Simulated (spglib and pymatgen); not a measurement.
The cell below is in an arbitrary setting: basis, origin, orientation and order of atoms are not standard.

```
CsBi3Se5
1.0
    0.00000     4.17921   -12.47824
   22.94750     4.17921    12.47824
    0.00000    -4.17921     0.00000
Bi Cs Se
12 4 20
Direct
  0.25980   0.01969   0.64932
  0.81430   0.11739   0.30152
  0.96540   0.66579   0.50102
  0.98720   0.51969   0.87672
  0.72140   0.92179   0.01302
  0.30800   0.56789   0.74572
  0.57380   0.16579   0.60942
  0.48090   0.97019   0.32092
  0.62810   0.61739   0.61532
  0.66710   0.47019   0.00712
  0.32980   0.42179   0.12142
  0.03540   0.06789   0.97312
  0.37080   0.75699   0.99762
  0.94440   0.83059   0.14482
  0.92440   0.33059   0.62482
  0.35080   0.25699   0.47762
  0.76810   0.02479   0.66272
  0.23170   0.93349   0.03502
  0.82790   0.19729   0.89502
  0.45230   0.65409   0.47622
  0.52710   0.06279   0.95972
  0.70300   0.84719   0.42002
  0.06350   0.15409   0.58742
  0.80610   0.56279   0.73872
  0.17010   0.48199   0.02192
  0.59220   0.24039   0.20242
  0.84290   0.43349   0.14622
  0.19900   0.34719   0.41602
  0.29370   0.10559   0.26912
  0.09620   0.74039   0.20642
  0.46730   0.89029   0.72742
  0.12510   0.60559   0.60052
  0.48910   0.52479   0.88372
  0.00150   0.98199   0.35332
  0.52090   0.39029   0.28102
  0.77430   0.69729   0.34142
```

**Question.** Determine the space group and list the independent atoms.

**Answer.** Orthorhombic, point group mmm, Pearson symbol oP36; the primitive cell holds 36 atoms. Sites, in one of the equivalent choices of origin:

Space group Pnma (No. 62); a = 22.9475 Å, b = 4.1792 Å, c = 12.4782 Å, α = β = γ = 90.00°

```csv
atom,site,symmetry,x,y,z
Cs,4c,.m.,0.2132,0.7500,0.4900
Bi,4c,.m.,0.3780,0.2500,0.3042
Bi,4c,.m.,0.0736,0.2500,0.0931
Bi,4c,.m.,0.0241,0.7500,0.3637
Se,4c,.m.,0.1966,0.2500,0.7480
Se,4c,.m.,0.0190,0.2500,0.8605
Se,4c,.m.,0.1103,0.2500,0.3056
Se,4c,.m.,0.4382,0.2500,0.0843
Se,4c,.m.,0.1535,0.7500,0.0268
```

Coordinates from mp-567928 of the Materials Project (computed, not measured). Analysis: spglib and pymatgen, 0.01 Å.
